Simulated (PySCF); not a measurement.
Gas-phase reaction: SiHCl2 + H = SiH2Cl2

Energies from PySCF (xtb for GFN2), thermal terms from the rigid-rotor harmonic-oscillator model, ideal gas at 1 bar. † marks an energy on the PBE0/def2-TZVP geometry and frequencies; other levels use their own. MP2 and CCSD(T) freeze the core. 6-31G* has spherical d functions here. Open shells (unrestricted): SiHCl2 (multiplicity 2), H (multiplicity 2); the rest are closed-shell singlets. GFN2 has no spin-polarisation term. B3LYP is the form with VWN-RPA correlation. SiHCl2: computed as isolated molecules; such fragments, hydroxides, amides, oligomers or adducts are transient or little studied in the gas. MP2 isn't extrapolated to the basis-set limit; its ΔH°(298 K) is -360.7 kJ in def2-SVP and -373.1 kJ in def2-TZVPP. CCSD(T) isn't extrapolated to the basis-set limit; its ΔH°(298 K) is -370.6 kJ in def2-SVP and -382.0 kJ in def2-TZVPP. The harmonic model lacks anharmonicity and excited electronic states, which grow with temperature; levels with a mode under 35 cm⁻¹ are left out.

ΔH° and ΔS° at 298 K: B3LYP/6-31G* -370 kJ, -125 J/K; CCSD(T)/def2-TZVPP† -382 kJ, -124 J/K; GFN2-xTB -455 kJ, -124 J/K; HF/6-31G* -301 kJ, -125 J/K; M06-2X/def2-TZVP† -371 kJ, -124 J/K; MP2/def2-SVP† -361 kJ, -124 J/K.

Task: With the heat capacities included, give log10 K (1 bar) at 500, 600, 1000, 1800, 2500 K from B3LYP/6-31G*, CCSD(T)/def2-TZVPP†, GFN2-xTB, HF/6-31G*, M06-2X/def2-TZVP†, MP2/def2-SVP†.

Result: 
```json
[
 {"T (K)": "500", "B3LYP/6-31G*": "32.0", "CCSD(T)/def2-TZVPP†": "33.3", "GFN2-xTB": "41.0", "HF/6-31G*": "24.9", "M06-2X/def2-TZVP†": "32.2", "MP2/def2-SVP†": "31.1"},
 {"T (K)": "600", "B3LYP/6-31G*": "25.5", "CCSD(T)/def2-TZVPP†": "26.6", "GFN2-xTB": "33.0", "HF/6-31G*": "19.6", "M06-2X/def2-TZVP†": "25.7", "MP2/def2-SVP†": "24.8"},
 {"T (K)": "1000", "B3LYP/6-31G*": "12.5", "CCSD(T)/def2-TZVPP†": "13.2", "GFN2-xTB": "17.1", "HF/6-31G*": "8.9", "M06-2X/def2-TZVP†": "12.6", "MP2/def2-SVP†": "12.0"},
 {"T (K)": "1800", "B3LYP/6-31G*": "3.8", "CCSD(T)/def2-TZVPP†": "4.2", "GFN2-xTB": "6.4", "HF/6-31G*": "1.7", "M06-2X/def2-TZVP†": "3.8", "MP2/def2-SVP†": "3.5"},
 {"T (K)": "2500", "B3LYP/6-31G*": "0.7", "CCSD(T)/def2-TZVPP†": "1.0", "GFN2-xTB": "2.6", "HF/6-31G*": "-0.8", "M06-2X/def2-TZVP†": "0.8", "MP2/def2-SVP†": "0.6"}
]
```
